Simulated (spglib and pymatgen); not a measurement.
**MnInBr3 in Pnma**

Space group Pnma (No. 62); a = 9.5423 Å, b = 3.9768 Å, c = 15.3626 Å, α = β = γ = 90.00°

```json
[
 {"atom": "Mn", "site": "4c", "symmetry": ".m.", "x": "0.1617", "y": "0.2500", "z": "0.4450"},
 {"atom": "In", "site": "4c", "symmetry": ".m.", "x": "0.0291", "y": "0.7500", "z": "0.1751"},
 {"atom": "Br", "site": "4c", "symmetry": ".m.", "x": "0.0213", "y": "0.2500", "z": "0.6014"},
 {"atom": "Br", "site": "4c", "symmetry": ".m.", "x": "0.1740", "y": "0.2500", "z": "0.0026"},
 {"atom": "Br", "site": "4c", "symmetry": ".m.", "x": "0.2769", "y": "0.2500", "z": "0.2911"}
]
```

Q: Describe the stacking of atomic layers parallel to (011) and the surface mesh of an ideal cut.

A: Surface mesh 9.542 Å × 15.869 Å, angle 90.0°, area 151.43 Å². The stacking repeats (up to a lateral shift) every 3.850 Å. Layers (atoms within 0.1 Å grouped), per mesh:

```csv
layer,height (Å),atoms,gap to next (Å)
1,0.00,Br2,0.32
2,0.32,Br2,0.59
3,0.91,Mn2,0.20
4,1.11,Br2,0.40
5,1.51,Br2,0.28
6,1.79,In2,0.58
7,2.37,In2,0.28
8,2.66,Br2,0.40
9,3.06,Br2,0.20
10,3.26,Mn2,0.59
```

The structure is the DFT-relaxed one (GGA, GGA+U or r2SCAN) of Materials Project entry mp-28912. (spglib and pymatgen; tolerance 0.01 Å.)
